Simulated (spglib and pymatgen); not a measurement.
Data:

```
CELL_PARAMETERS angstrom
      3.73383     2.15573     2.40091
     -3.73383     2.15573     2.40091
      0.00000    -4.31146     2.40091
ATOMIC_POSITIONS crystal
  Ba 0.50000 0.50000 0.50000
  Rh 0.00000 0.00000 0.00000
  F  0.72046 0.72047 0.07464
  F  0.27953 0.27953 0.92536
  F  0.07464 0.72046 0.72046
  F  0.92536 0.27953 0.27953
  F  0.72046 0.07464 0.72046
  F  0.27953 0.92536 0.27953
```

Task: Reduce this cell to its standard setting and name the space group.

Result: Trigonal, point group -3m, Pearson symbol hR8; the primitive cell holds 8 atoms. Sites, in one of the equivalent choices of origin:

Space group R-3m, hexagonal axes (No. 166); a = b = 7.4677 Å, c = 7.2027 Å, α = β = 90.00°, γ = 120.00°

```csv
atom,site,symmetry,x,y,z
Ba,3b,-3m,0.0000,0.0000,0.5000
Rh,3a,-3m,0.0000,0.0000,0.0000
F,18h,.m,0.1181,0.2361,0.1615
```

The structure is the DFT-relaxed one (GGA, GGA+U or r2SCAN) of Materials Project entry mp-7660. By spglib and pymatgen, symprec 0.01 Å.
